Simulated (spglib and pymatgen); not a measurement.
CaBe13 in Fm-3c

Space group Fm-3c (No. 226); a = 10.2653 Å, b = 10.2653 Å, c = 10.2653 Å, α = 90.00°, β = 90.00°, γ = 90.00°

```json
[
 {"atom": "Ca", "site": "8a", "symmetry": "432", "x": "0.2500", "y": "0.2500", "z": "0.2500"},
 {"atom": "Be", "site": "8b", "symmetry": "m-3.", "x": "0.0000", "y": "0.0000", "z": "0.0000"},
 {"atom": "Be", "site": "96i", "symmetry": "m..", "x": "0.0000", "y": "0.1122", "z": "0.1763"}
]
```

Task: Decompose the zone-centre vibrations into irreducible representations and say which are IR or Raman active.

Result: Point group m-3m, 28 atoms in the primitive cell, 84 modes. Γ = 2A1g + 2A2g + 4Eg + 5T1g + 4T2g + A1u + A2u + 2Eu + 7T1u + 6T2u. Acoustic: T1u. IR active: 6T1u. Raman active: 2A1g + 4Eg + 4T2g. Silent: 2A2g + 5T1g + A1u + A2u + 2Eu + 6T2u. (Labels as in phonopy's character tables, standard setting.)

The structure is the DFT-relaxed one (GGA, GGA+U or r2SCAN) of Materials Project entry mp-1845. By spglib and pymatgen, symprec 0.01 Å.
